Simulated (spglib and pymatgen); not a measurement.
```
CELL_PARAMETERS angstrom
      4.69743     0.00000     0.00000
      0.00000     5.80153     0.00000
      0.00000     0.00000     3.59231
ATOMIC_POSITIONS crystal
  Cu 0.50000 0.50000 0.50000
  Cu 0.00000 0.00000 0.00000
  S  0.32835 0.89566 0.50000
  S  0.67165 0.10434 0.50000
  S  0.82835 0.60434 0.00000
  S  0.17165 0.39566 0.00000
```

Compute the reciprocal basis b1, b2, b3 (a_i·b_j = 2π δ_ij).

rows in 1/Å:
```
1.3376  0.0000  0.0000
0.0000  1.0830  0.0000
0.0000  0.0000  1.7491
```

Zone volume 2.534 Å⁻³.

Reduce the Γ-centred 9×8×12 Monkhorst–Pack mesh by symmetry and time reversal: how many points are left?

175 of 864.

The structure is the DFT-relaxed one (GGA, GGA+U or r2SCAN) of Materials Project entry mp-849086. (spglib and pymatgen; tolerance 0.01 Å.)
